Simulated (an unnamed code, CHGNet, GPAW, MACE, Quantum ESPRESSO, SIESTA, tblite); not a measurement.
# What went wrong? GPAW on RbB5H5 (P2_1/c) (88 atoms)

Program: GPAW 26.7.0, a calculation on a cell of 8 Rb, 40 B and 40 H, 12.0 Å³ an atom.

run.py

```python
import numpy as np
from ase.io import read
from gpaw import GPAW, FermiDirac

atoms = read("structure.xyz")
atoms.calc = GPAW(
    mode="lcao",
    basis="dzp",
    h=0.2,
    xc="PBE",
    kpts={"size": (1, 1, 1), "gamma": True},
    occupations=FermiDirac(0.05),
    maxiter=60,
    symmetry={"point_group": False},
    nbands=58,
    txt="gpaw.txt",
)
energy = atoms.get_potential_energy(force_consistent=True)
forces = atoms.get_forces()
print(f"energy {energy:.6f} eV")
print("forces (eV/A)")
for i, (a, f) in enumerate(zip(atoms, forces)):
    print(f"{i:4d} {a.symbol:2s} {f[0]:10.5f} {f[1]:10.5f} {f[2]:10.5f}")
print(f"Fermi level {atoms.calc.get_fermi_level():.4f} eV")
for k in range(len(atoms.calc.get_ibz_k_points())):
    for s in range(atoms.calc.get_number_of_spins()):
        e = atoms.calc.get_eigenvalues(kpt=k, spin=s)
        n = np.searchsorted(e, atoms.calc.get_fermi_level())
        print(f"k {k} spin {s} levels about the Fermi level:", np.round(e[max(n - 6, 0):n], 4).tolist(), "|", np.round(e[n:n + 6], 4).tolist())
```

structure.xyz

```xyz
88
Lattice="7.04230 0.00000 0.00000 0.00000 11.36880 0.00000 -6.08516 0.00000 13.16563" Properties=species:S:1:pos:R:3 pbc="T T T"
Rb -1.28826 0.39302 4.34439
Rb 5.29944 6.13233 2.22170
Rb 2.23583 11.02603 8.79332
Rb -4.27387 5.31707 10.90878
Rb 1.91693 9.79831 0.74702
Rb 2.07625 4.13131 5.81552
Rb -0.98342 1.57958 12.43639
Rb -1.10359 7.24374 7.32233
B -1.31455 0.94645 8.08896
B -0.75466 6.63813 11.67159
[... 74 atom lines left out ...]
H 2.76150 3.52456 7.80669
H -4.81210 9.19861 11.91924
H -1.79333 7.84220 5.34801
H 5.80989 2.12119 1.27377
```

Launch:

```console
> OMP_NUM_THREADS=1 python run.py > output.txt
```

What it wrote:

```text
ValueError: Too few bands!  Electrons: 232.0, bands: 58
```

gpaw.txt:

```text
Input parameters:
  mode=LCAO(),
  basis={'default': 'dzp'},
  h=0.2,
  kpts=MonkhorstPack(size=(1, 1, 1), gamma=True),
  maxiter=60,
  nbands=58,
  occupations=Occupations(name='fermi-dirac', width=0.05, fixmagmom=False),
  symmetry=Symmetry(point_group=False),
  xc=XC(name='PBE')
timing:  # [seconds]
```

Run time: 2 s. Hardware: 1 thread of Arm Neoverse N1, shared host; peak memory 0.11 GiB.

Banners, paths, timers and routine set-up lines are dropped from the logs unmarked, and long logs keep their key lines alone; longer cuts are marked.

Q: Find the fault and mend it.

Too few bands: bands 58. Mend: ask for at least half as many bands as electrons, and some more for the smearing.

The program stopped at the start.

[Also dropped from logs without a mark: logging warnings of Python, and SIESTA's first energy breakdown and zero terms.]

[Logs are printed without paths, hosts, clocks, repeated set-up lines and the standing remarks that a program may print on its own settings, such as how far it seeks lower states.]

[Hosts, paths, dates, database ids (printed as entryN), source tags and the programs' standing remarks are cut or masked in the printed files.]

[This study's Quantum ESPRESSO runs used version 7.5.]
